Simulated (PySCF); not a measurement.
Gas-phase reaction: 2 CH₂NH + 2 C₃H₈ → 2 CH₃NH₂ + 3 C₂H₄

Method: PySCF energies (xtb for GFN2) plus ideal-gas RRHO corrections (1 bar). † marks an energy on the PBE0/def2-TZVP geometry and frequencies; other levels use their own. MP2 and CCSD(T) freeze the core. 6-31G* has spherical d functions here. All species are closed-shell singlets. B3LYP is the form with VWN-RPA correlation. CH₂NH: computed as isolated molecules; such fragments, hydroxides, amides, oligomers or adducts are transient or little studied in the gas. MP2 isn't extrapolated to the basis-set limit. CCSD(T) isn't extrapolated to the basis-set limit.

```json
[
 {"level": "B3LYP/6-31G*", "ΔH°(298 K), kJ": "184"},
 {"level": "CCSD(T)/def2-SVP†", "ΔH°(298 K), kJ": "___"},
 {"level": "CCSD(T)/def2-TZVPP†", "ΔH°(298 K), kJ": "___"},
 {"level": "GFN2-xTB", "ΔH°(298 K), kJ": "208"},
 {"level": "HF/def2-TZVP†", "ΔH°(298 K), kJ": "129"},
 {"level": "M06-2X/def2-TZVP†", "ΔH°(298 K), kJ": "153"},
 {"level": "MP2/def2-TZVPP†", "ΔH°(298 K), kJ": "___"},
 {"level": "PBE/def2-SVP", "ΔH°(298 K), kJ": "185"},
 {"level": "PBE/def2-TZVP†", "ΔH°(298 K), kJ": "___"},
 {"level": "PBE0/def2-TZVP", "ΔH°(298 K), kJ": "165"},
 {"level": "ωB97X-V/def2-TZVP†", "ΔH°(298 K), kJ": "172"}
]
```

Q: Complete the blanks.

A: 
- CCSD(T)/def2-SVP†, ΔH°(298 K), kJ: 186
- CCSD(T)/def2-TZVPP†, ΔH°(298 K), kJ: 156
- MP2/def2-TZVPP†, ΔH°(298 K), kJ: 166
- PBE/def2-TZVP†, ΔH°(298 K), kJ: 157
